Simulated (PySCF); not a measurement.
Gas-phase reaction: 3 GeCl₂ + CCl₄ ⇌ 3 GeCl₃ + CCl

Energies from PySCF (xtb for GFN2), thermal terms from the rigid-rotor harmonic-oscillator model, ideal gas at 1 bar. † marks an energy on the PBE0/def2-TZVP geometry and frequencies; other levels use their own. 6-31G* has spherical d functions here. Open shells (unrestricted): GeCl₃ (multiplicity 2), CCl (multiplicity 2); the rest are closed-shell singlets. GFN2 has no spin-polarisation term. Spin-orbit splitting is ignored; it lowers the true energy and changes the entropy of CCl. B3LYP is the form with VWN-RPA correlation. Ge: all electrons, no relativistic terms. GeCl₃: computed as isolated molecules; such fragments, hydroxides, amides, oligomers or adducts are transient or little studied in the gas.

```
level               ΔH°(298 K), kJ
------------------  --------------
B3LYP/6-31G*                     ?
BLYP/def2-TZVP†                  ?
GFN2-xTB                       484
HF/def2-TZVP†                   55
PBE/def2-SVP                   308
PBE/def2-TZVP†                 298
PBE0/def2-QZVP†                266
r2SCAN/def2-TZVP†              226
ωB97M-V/def2-TZVP†               ?
ωB97X-V/def2-TZVP†               ?
```

Complete the blanks.


- B3LYP/6-31G*, ΔH°(298 K), kJ: 303
- BLYP/def2-TZVP†, ΔH°(298 K), kJ: 300
- ωB97M-V/def2-TZVP†, ΔH°(298 K), kJ: 294
- ωB97X-V/def2-TZVP†, ΔH°(298 K), kJ: 271
